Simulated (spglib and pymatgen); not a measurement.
Space group I4/mmm (No. 139); a = b = 3.751 Å, c = 11.902 Å, α = β = γ = 90.00°

```csv
atom,site,symmetry,x,y,z
Ca,4e,4mm,0.0000,0.0000,0.3546
Mn,2a,4/mmm,0.0000,0.0000,0.0000
O,4e,4mm,0.0000,0.0000,0.1638
O,4c,mmm.,0.0000,0.5000,0.0000
```

Problem. Generate every atomic position in the conventional cell.

Solution. 14 atoms, in fractional coordinates:

| atom | x | y | z |
|---|---|---|---|
| Ca | 0.0000 | 0.0000 | 0.3546 |
| Ca | 0.0000 | 0.0000 | 0.6454 |
| Ca | 0.5000 | 0.5000 | 0.1454 |
| Ca | 0.5000 | 0.5000 | 0.8546 |
| Mn | 0.0000 | 0.0000 | 0.0000 |
| Mn | 0.5000 | 0.5000 | 0.5000 |
| O | 0.0000 | 0.0000 | 0.1638 |
| O | 0.0000 | 0.0000 | 0.8362 |
| O | 0.5000 | 0.5000 | 0.3362 |
| O | 0.5000 | 0.5000 | 0.6638 |
| O | 0.0000 | 0.5000 | 0.0000 |
| O | 0.0000 | 0.5000 | 0.5000 |
| O | 0.5000 | 0.0000 | 0.0000 |
| O | 0.5000 | 0.0000 | 0.5000 |

Structure: Materials Project mp-1205312, relaxed with DFT. Analysis: spglib and pymatgen, 0.01 Å.
